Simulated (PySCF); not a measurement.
Gas-phase reaction: GeH₃F + 2 HF → GeHF₃ + 2 H₂

Method: PySCF energies plus ideal-gas RRHO corrections (1 bar). † marks an energy on the PBE0/def2-TZVP geometry and frequencies; other levels use their own. MP2 and CCSD(T) freeze the core. 6-31G* has spherical d functions here. All species are closed-shell singlets. B3LYP is the form with VWN-RPA correlation. Ge: all electrons, no relativistic terms. GeHF₃: computed as isolated molecules; such fragments, hydroxides, amides, oligomers or adducts are transient or little studied in the gas. MP2 isn't extrapolated to the basis-set limit; its ΔH°(298 K) is -138.6 kJ in def2-SVP and -127.3 kJ in def2-TZVPP. CCSD(T) isn't extrapolated to the basis-set limit; its ΔH°(298 K) is -126.3 kJ in def2-SVP and -119.9 kJ in def2-TZVPP. The harmonic model lacks anharmonicity and excited electronic states, which grow with temperature; levels with a mode under 35 cm⁻¹ are left out.

```
level              ΔE electronic, kJ  ΔH°(298 K), kJ  ΔS°(298 K), J/K  ΔG°(1200 K), kJ
-----------------  -----------------  --------------  ---------------  ---------------
B3LYP/6-31G*                    -190            -207              -44             -167
B3LYP/def2-TZVP†                -111            -131              -44              -91
CCSD(T)/def2-SVP†               -106            -126              -44              -87
HF/def2-TZVP†                   -108            -128              -44              -89
MP2/def2-TZVPP†                 -107            -127              -44              -88
PBE0/def2-SVP†                  -104            -123              -44              -84
PBE0/def2-TZVP                   -98            -117              -44              -78
```
ΔH° is lowest at B3LYP/6-31G* and highest at PBE0/def2-TZVP. No reference value is set beside these.
